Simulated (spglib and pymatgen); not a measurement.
## TmNiGe structure problem

Data:

```
TmNiGe
1.0
    6.76964     0.00000     0.00000
    0.00000     4.16033     0.00000
    0.00000     0.00000     7.18146
Tm Ni Ge
4 4 4
Direct
  0.50705   0.25000   0.70771
  0.49295   0.75000   0.29229
  0.99295   0.75000   0.20771
  0.00705   0.25000   0.79229
  0.19163   0.75000   0.58119
  0.80837   0.25000   0.41881
  0.30837   0.25000   0.08119
  0.69163   0.75000   0.91881
  0.30083   0.75000   0.91071
  0.69917   0.25000   0.08929
  0.19917   0.25000   0.41071
  0.80083   0.75000   0.58929
```

### Question
Determine the space group and list the independent atoms.

### Answer
Orthorhombic, point group mmm, Pearson symbol oP12; the primitive cell holds 12 atoms. Sites, in one of the equivalent choices of origin:

Space group Pnma (No. 62); a = 6.770 Å, b = 4.160 Å, c = 7.181 Å, α = β = γ = 90.00°

```
atom  site  symmetry       x       y       z
----  ----  --------  ------  ------  ------
Tm      4c       .m.  0.0071  0.2500  0.7923
Ni      4c       .m.  0.3084  0.2500  0.0812
Ge      4c       .m.  0.1992  0.2500  0.4107
```

Coordinates from mp-21157 of the Materials Project (computed, not measured). Worked out with spglib and pymatgen to 0.01 Å.
